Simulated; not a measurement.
## Te on Pd(111): change of the work function: cost of one run

Plane-wave DFT, LDA, built-in PAW. The cell holds 18 atoms.

input.yaml

```yaml
crystal:
  lattice:
    - [5.5012907577, 0.0, 0.0]
    - [2.7506453788, 4.7642575497, 0.0]
    - [0.0, 0.0, 27.0378770084]
  atoms:
    - { symbol: Pd, position: [0.0, 0.0, 0.332866371] }
    - { symbol: Pd, position: [0.1666666667, 0.1666666667, 0.415931049] }
    - { symbol: Pd, position: [0.3333333333, 0.3333333333, 0.4961548087] }
[... 9 atom lines left out ...]
    - { symbol: Pd, position: [0.5, 0.5, 0.332866371] }
    - { symbol: Pd, position: [0.6666666667, 0.6666666667, 0.415931049] }
    - { symbol: Pd, position: [0.8333333333, 0.8333333333, 0.4961548087] }
    - { symbol: Pd, position: [0.5, 0.5, 0.5770130566] }
    - { symbol: Te, position: [0.3333333333, 0.3333333333, 0.667133629] }
    - { symbol: Te, position: [0.8333333333, 0.3333333333, 0.667133629] }
kpoints:
  mp_grid: { grid: [6, 6, 1] }
hamiltonian:
  xc: lda
scf:
  occupations: { method: fermi_dirac, width: 0.1 }
  convergence: { dr2_threshold: 1.0e-08 }
efield:
  axis: 3
  dipole_correction: true
  ramp_position: 0.97
  ramp_width: 0.06
relax:
  f_tol: 0.02
  max_steps: 60
  constraints: [{ sites: [0, 1, 4, 5, 8, 9, 12, 13] }]
output:
  bader: true
  dos: { projected: true, e_range: [-8, 4] }
  write_potential: true
  write_density: true
  volumetric_format: npy
```

Command:

```sh
$ dft run input.yaml --threads 4 --pin off --max-ram 12288MiB --backend cpu --events-out ev --progress --plain --runs-dir out
```

The cutoff in use is 420 eV. For reference, a run of the same kind (4 atoms, 19 k-points, 44 bands and 3,173 plane waves; 35 SCF cycles) took 13 s and 0.47 GiB on the same hardware.

**Question.** How long does this run take on 4 threads of Arm Neoverse V1, shared host, and how much memory does it need?

A cutoff of 420 eV is a sphere of radius 10.5 Å⁻¹, so a cell of 709 Å³ holds about V·G³/6π² = 13,849 plane waves. At two electrons a band, the 320 electrons need 160 bands, and 32 more are carried. Symmetry cuts the 6×6×1 mesh from 36 to 13 points. The run has 13 k-points, 192 bands and 13,837 plane waves. Taking the work of a cycle as k-points × spins × bands × plane waves, that is 13 times the reference, or 2.8 min at the reference's 35 cycles. The run needed 69 SCF cycles over 6 ionic steps, which makes it about 5.6 min. One copy of the wavefunctions takes 0.51 GiB at 16 bytes a coefficient, against 0.04 GiB in the reference; grids, projectors and work arrays come on top. Measured: about 7.9 min, with a peak of 3.6 GiB. The run took longer than the estimate, which leaves out the steps that grow as the square of the band count.

[Logs are printed without paths, hosts, clocks, repeated set-up lines and the standing remarks that a program may print on its own settings, such as how far it seeks lower states.]

[Hosts, paths, dates, database ids (printed as entryN), source tags and the programs' standing remarks are cut or masked in the printed files.]

[Maps of the electrostatic potential energy from the program leave out the sawtooth potential of an applied field or a dipole correction, so their vacuum need not be flat; planar profiles and work functions include it.]
